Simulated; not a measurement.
# Worked example: self-consistent single point of Ca₂TiO₄ (I4/mmm, 7 atoms in the cell) in the unnamed code

Method of the run: HSE06, default PAW files made with PBE (plane waves; the unnamed code).

This input was run:

Input for the unnamed code:
```yaml
crystal:
  lattice:
    - [-1.88470500, 1.88470500, 5.85876700]
    - [1.88470500, -1.88470500, 5.85876700]
    - [1.88470500, 1.88470500, -5.85876700]
  atoms:
    - { symbol: Ca, position: [0.35328000, 0.35328000, 0.00000000] }
    - { symbol: Ca, position: [0.64672000, 0.64672000, 0.00000000] }
    - { symbol: Ti, position: [0.00000000, 0.00000000, 0.00000000] }
    - { symbol: O, position: [0.00000000, 0.50000000, 0.50000000] }
    - { symbol: O, position: [0.50000000, 0.00000000, 0.50000000] }
    - { symbol: O, position: [0.16602000, 0.16602000, 0.00000000] }
    - { symbol: O, position: [0.83398000, 0.83398000, 0.00000000] }
basis:
  ecutwfc: 420.0
kpoints:
  mp_grid:
    grid: [4, 4, 4]
hamiltonian:
  xc: hse06
  pseudopotentials:
    kind: paw
scf:
  occupations:
    method: fixed
output:
  forces: true
  eigenvalues: true
  stress: true
```

Output (repeated stretches shortened):

```
WARN output.stress: scf.convergence.dr2_threshold = 1e-7 eV (the SCF's general default) is looser than the 7e-10 eV advised for a printed stress (1e-10 eV for …
WARN output.stress: scf.exx.energy_threshold = 1e-6 eV is looser than the 7e-8 eV advised for a stress under a hybrid functional (1e-8 eV for each atom of the …
WARN dft: RAYON_NUM_THREADS=1 ignored (pool sized by the plan → 1); use --threads N
basis.fft_grid_basis auto: the FFT boxes are laid along the combinations [[1, 0, 1], [0, 1, 1], [0, 0, 1]] of the cell's own vectors, 3.769, 3.769 and 6.437 Å …
Pseudopotentials: kind: paw
Pseudopotential: Ca, paw, valence charge 10
Pseudopotential: Ti, paw, valence charge 12
Pseudopotential: O, paw, valence charge 6
davidson cushion auto → on  (no smearing: the cushion is to keep the highest requested band from converging to the state above it …
Crystal: 7 atoms, lattice volume = 83.244 Å³
Basis set: ecut = 420 eV, 1607 PW (Γ), FFT grids on a1+a3, a2+a3, a3, exchange–correlation on 54×54×90 points (8 copies of the dense FFT grid, shifted against one another)
Bands: 35, of which v1, the nominal top of the filled ones, is band 28 counted from 1 (27 counted from 0)
Symmetry: 16 space group operations
Space group: I4/mmm (ITA 139), of the structure as read, at distance tolerance 4.4e-5 Å
k-points: 13 of 64
PAW frozen core: Ca, regenerated for the run's functional, and the local potential with it
PAW frozen core: Ti, regenerated for the run's functional, and the local potential with it
PAW frozen core: O, regenerated for the run's functional, and the local potential with it
Initial density: superposition of atomic densities (neutral atoms: chi_scale 0, normalization atom), corrected by the library's trained network
Initial wavefunctions: pseudopotential atomic-orbital guess
Eigensolver: davidson
Functional: x = pbe(κ = 0.804, μ = 0.2195149727645171), c = pbe(β = 0.06672455060314922), warm-up for x = pbe(κ = 0.804, μ = 0.2195149727645171) + 0.25 (exact − pbe) at short range (hse, ω = 0.20786987370883472 Å⁻¹), c = pbe(β = [...]
   [... inner SCF lines left out ...]
SCF 1 stopped early in 3 iterations: F = -8414.445801 eV  dr2 = 1.39e-4
Functional: x = pbe(κ = 0.804, μ = 0.2195149727645171) + 0.25 (exact − pbe) at short range (hse, ω = 0.20786987370883472 Å⁻¹), c = pbe(β = 0.06672455060314922); HSE06 as pw.x's `hse` composes it (authors' and Libxc's form: `xc: wpbeh`)
Exchange kernel: α = 0.2500, screened, ω = 0.2079 Å⁻¹, Wigner–Seitz truncation, v(0) = 1034.4401 eV·Å³, q-mesh 4×4×4, nearest image of the exchange supercell L = 15.08 Å, pair-density grid 24×24×40, without the augmentation charges, whose exchange [...]
SCF 2 stopped early in 7 iterations: F = -8415.073377 eV  dr2 = 6.77e-6
hybrid outer 1: dexx = +4.291e-2 eV, tail = 1.06e-4 eV
Exchange kernel: α = 0.2500, screened, ω = 0.2079 Å⁻¹, Wigner–Seitz truncation, v(0) = 1034.4401 eV·Å³, q-mesh 4×4×4, nearest image of the exchange supercell L = 15.08 Å, pair-density grid 24×24×40, without the augmentation charges, whose exchange [...]
SCF 3 converged in 6 iterations: F = -8415.072779 eV  dr2 = 5.81e-10
hybrid outer 2: dexx = +2.239e-6 eV, tail = 3.26e-8 eV, Δε = 5.68e-3 eV (about 1.15e-4 eV left of the loop's levels), ΔF = 1.84e-2 eV/Å (tail 1.76e-3)
Exchange kernel: α = 0.2500, screened, ω = 0.2079 Å⁻¹, Wigner–Seitz truncation, v(0) = 1034.4401 eV·Å³, q-mesh 4×4×4, nearest image of the exchange supercell L = 15.08 Å, pair-density grid 24×24×40, without the augmentation charges, whose exchange [...]
SCF 4 converged in 2 iterations: F = -8415.072779 eV  dr2 = 4.81e-10
hybrid outer 3: dexx = +2.061e-9 eV, tail = 1.17e-9 eV, Δε = 1.12e-4 eV (about 2.30e-5 eV left of the loop's levels), ΔF = 1.33e-4 eV/Å (tail 2.71e-4)
the search or the solves at the SCF's close seem to have found levels that the self-consistency loop had missed (the run counts 1) …
hybrid SCF converged: 3 outer / 15 inner (+3 warm-up), last move |dexx| = 2.06e-9 eV, tail = 1.17e-9 eV
Stability not checked (fock_operator)
Free energy (F): -8415.072779 eV
Frozen-core exchange: fock
Harris-Foulkes:  -8415.072779 eV  (|F-HF|=2.20e-10)
Internal energy: -8415.072779 eV  (E = F + TS)
E sigma→0 (E₀):  -8415.072779 eV
Fermi energy:    8.056262 eV
--- Per-component energies (eV) ---
  E_band       = -490.486982
  E_kinetic    = 1546.598389
  E_local      = -3613.551689  (includes V_loc(G=0)·N_el)
  E_nonlocal   = 312.816456
  E_hartree    = 1335.312625
  E_xc         = -541.155843
  E_vxc        = -677.009781  (∫ρ·V_xc dr)
  E_exx        = -175.923897  (= α·E_x^exact, valence–valence)
  E_paw        = -3353.282038  (= ΣΔE_a)
  E_vpaw       = -378.127439  (= ΣTr[D̂ρ^β])
  E_aug_tail   = 0.009856  (compensation charges beyond the density's cutoff)
  E_ewald      = -3925.313609
  E_core_change = -0.583028  (= ΣΔE_core)
  E_smearing   = -0.000000  (= −TS)
  E_closure    = -0.000000  (closes the sum)
  Σ components = -8415.072779   (vs F -8415.072779, Δ=0.00e0)
--- Forces (eV/Å), atoms counted from 1 ---
  atom   1  Ca     0.00000000     0.00000000     0.09056244
  atom   2  Ca     0.00000000    -0.00000000    -0.09056244
  atom   3  Ti     0.00000000     0.00000000    -0.00000000
  atom   4  O      0.00000000    -0.00000000    -0.00000000
  atom   5  O      0.00000000     0.00000000     0.00000000
  atom   6  O      0.00000000     0.00000000    -0.00739466
  atom   7  O     -0.00000000     0.00000000     0.00739466
  max |Σ_I F_I| component: 1.30e-18 eV/Å
--- Stress (GPa, compression-positive) ---
        5.837313       0.000000       0.000000
        0.000000       5.837313      -0.000000
        0.000000      -0.000000       6.637707
  P = ⅓ Tr σ = 6.1041 GPa (61.041 kbar)
  The stress holds the Pulay correction. Without it, at fixed plane waves, as pw.x and ABINIT print it: P = 5.6955 GPa
--- Band table (eV; the first three rows and the last of 13) ---
  k-point 0: bands = ["-52.1699", "-32.8273", "-32.7775", "-26.9273", "-26.9273", "-26.7719", "-13.1837", "-12.4313", "-12.3756", "-12.3756", "-12.3199", "-12.3199", "-11.1509", "-10.5588", "-8.9960", "-8.7760", "4.5126", "4.5126", "4.5870", [...]
  k-point 1: bands = ["-52.1675", "-32.8092", "-32.7759", "-26.9875", "-26.9865", "-26.7660", "-12.8962", "-12.6642", "-12.6096", "-12.4770", "-12.4543", "-12.2880", "-10.3980", "-10.1086", "-8.9941", "-8.6561", "3.2901", "3.9112", "3.9814", [...]
  k-point 2: bands = ["-52.1651", "-32.7898", "-32.7750", "-27.0473", "-27.0473", "-26.7583", "-12.7026", "-12.6911", "-12.5877", "-12.5329", "-12.5045", "-12.4069", "-9.6868", "-9.6768", "-9.1966", "-8.7464", "2.4539", "2.5516", "2.8118", "3.8783", [...]
  k-point 12: bands = ["-52.1699", "-32.8126", "-32.7926", "-26.9273", "-26.9273", "-26.7711", "-13.1267", "-12.6664", "-12.4026", "-12.4026", "-12.2919", "-12.2919", "-10.7226", "-10.5591", "-9.1920", "-8.8804", "4.5679", "4.5679", "4.7948", [...]
```

The run converged, with 18 iterations in all over 4 SCF loops.

The starting cell comes from a database of computed structures (which also holds hypothetical and non-ambient phases and stackings), without a prior relaxation at this level. Its lattice was rescaled by a random factor within 2.5 % of one. With a pressure of about 6 GPa the cell is away from its equilibrium volume at this level. The unnamed code's pressure includes its estimate of the finite-basis (Pulay) stress.

Cost on one core of a shared machine: roughly 50 s.
